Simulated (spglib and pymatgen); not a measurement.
Simulated powder pattern, Cu Kα, λ = 1.54184 Å (kinematic, ideal powder, no thermal factors, no anomalous dispersion; the 14 strongest lines at most, above 1 %, up to 2θ = 90°):

| 2θ (°) | I/Imax (%) |
|---|---|
| 22.10 | 16 |
| 25.57 | 8.2 |
| 36.48 | 100 |
| 43.06 | 7.8 |
| 45.08 | 2.3 |
| 52.54 | 17 |
| 57.67 | 3.1 |
| 59.32 | 2.8 |
| 65.65 | 33 |
| 70.19 | 2.2 |
| 77.50 | 9.6 |
| 81.78 | 2.0 |
| 83.19 | 1.2 |
| 88.82 | 13 |

Question: Pick the candidate that matches the pattern.
A) LiMg3, I4/mmm (No. 139), a = b = 4.5464 Å, c = 8.4844 Å, α = β = γ = 90.00°
B) LiMg3, Pmm2 (No. 25), a = 3.1699 Å, b = 5.0499 Å, c = 5.4097 Å, α = β = γ = 90.00°
C) LiMg3, Fm-3m (No. 225), a = b = c = 6.9674 Å, α = β = γ = 90.00°
D) LiMg3, Imm2 (No. 44), a = 3.1395 Å, b = 10.1137 Å, c = 5.4553 Å, α = β = γ = 90.00°

Answer: C, LiMg3, Fm-3m (No. 225), a = b = c = 6.9674 Å, α = β = γ = 90.00°

Other candidates: LiMg3, DFT-relaxed, Materials Project mp-1016222; LiMg3, DFT-relaxed, Materials Project mp-1094567; LiMg3, DFT-relaxed, Materials Project mp-1094596.

Structure: Materials Project mp-1094603, relaxed with DFT. Analysis: spglib and pymatgen, 0.01 Å.
